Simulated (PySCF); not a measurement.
GeH₈N₂Si, SMILES N[SiH2][NH][GeH3].

Geometry: r2SCAN-D4/def2-SVP. The structure was generated by enumeration, and PubChem lists no compound with its InChIKey, so it may never have been made. One conformer was computed; it need not be the lowest.

Method: r2SCAN-D4/def2-SVP in PySCF.

Frequencies are harmonic and unscaled.

Task: Give all harmonic wavenumbers and intensities. (The exact figures need the calculation; the answer reports its results.)

Result: 
| mode | ν (cm⁻¹) | IR (km/mol) | Raman (Å⁴/amu) | depolarisation | moving atoms (share of kinetic energy) |
|---|---|---|---|---|---|
| 1 | 55 | 0.1 | 0.3 | 0.75 | H 84 %, N 12 % |
| 2 | 59 | 1.4 | 0.1 | 0.75 | N 61 %, H 25 % |
| 3 | 166 | 2.0 | 1.2 | 0.52 | N 36 %, H 28 %, Si 26 %, Ge 10 % |
| 4 | 197 | 5.2 | 2.1 | 0.68 | H 43 %, N 32 %, Si 14 %, Ge 12 % |
| 5 | 300 | 56.9 | 1.6 | 0.49 | H 73 %, N 12 %, Ge 8 % |
| 6 | 364 | 140.5 | 1.0 | 0.75 | H 77 %, N 19 % |
| 7 | 425 | 87.3 | 2.3 | 0.74 | H 84 %, N 14 % |
| 8 | 542 | 5.3 | 14.6 | 0.32 | H 52 %, N 21 %, Si 17 %, Ge 9 % |
| 9 | 590 | 9.1 | 2.8 | 0.63 | H 90 % |
| 10 | 637 | 48.9 | 12.7 | 0.73 | H 89 % |
| 11 | 671 | 43.6 | 18.6 | 0.28 | H 71 %, N 22 % |
| 12 | 765 | 91.9 | 11.1 | 0.70 | H 63 %, N 25 %, Si 10 % |
| 13 | 827 | 112.6 | 17.0 | 0.50 | H 56 %, N 34 % |
| 14 | 844 | 222.3 | 9.2 | 0.73 | H 73 %, N 16 %, Si 10 % |
| 15 | 869 | 66.7 | 17.5 | 0.69 | H 85 %, N 9 % |
| 16 | 876 | 146.0 | 8.4 | 0.75 | H 61 %, N 21 %, Si 17 % |
| 17 | 900 | 59.6 | 28.5 | 0.74 | H 96 % |
| 18 | 936 | 34.6 | 9.1 | 0.74 | H 62 %, N 34 % |
| 19 | 962 | 205.4 | 7.9 | 0.69 | H 72 %, Si 19 %, N 8 % |
| 20 | 980 | 95.2 | 14.1 | 0.65 | H 95 % |
| 21 | 1179 | 177.8 | 1.4 | 0.63 | H 70 %, N 27 % |
| 22 | 1537 | 52.2 | 5.6 | 0.74 | H 89 %, N 11 % |
| 23 | 2116 | 156.6 | 158.4 | 0.37 | H 99 % |
| 24 | 2141 | 143.5 | 197.5 | 0.15 | H 99 % |
| 25 | 2169 | 13.3 | 17.0 | 0.42 | H 98 % |
| 26 | 2179 | 262.9 | 118.1 | 0.60 | H 97 % |
| 27 | 2192 | 148.9 | 223.7 | 0.07 | H 98 % |
| 28 | 3573 | 28.3 | 99.6 | 0.18 | H 93 % |
| 29 | 3580 | 24.3 | 174.6 | 0.14 | H 96 % |
| 30 | 3684 | 28.1 | 109.5 | 0.71 | H 91 %, N 9 % |
